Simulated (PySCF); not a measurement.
Isomers of H5BSi2. Gas-phase values, no solvent. One relaxed conformer stands for each flexible species; it need not be the lowest. Strings in code marks are SMILES.

The HOMO–LUMO gap from two functionals at the same geometries (PBE0-D3(BJ)/def2-TZVP), both in PySCF: PBE-D3(BJ)/def2-TZVP and PBE0-D3(BJ)/def2-TZVP. 

| species | PBE0-D3(BJ)/def2-TZVP (eV) |
|---|---|
| `[H]/B=[SiH]\[SiH3]` | 3.26 |
| `B[SiH]=[SiH2]` | 3.43 |
| `B1[SiH2][SiH2]1` | 5.02 |

Question: What does PBE-D3(BJ)/def2-TZVP give for each?

Answer: 
- `[H]/B=[SiH]\[SiH3]`: 1.45
- `B[SiH]=[SiH2]`: 1.98
- `B1[SiH2][SiH2]1`: 3.44
Over these rows, drawn at random from the members with no instability flagged (it was tested for open shells, ions and some series alone), PBE minus PBE0-D3(BJ): mean -1.61 eV, from -1.81 eV to -1.45 eV.
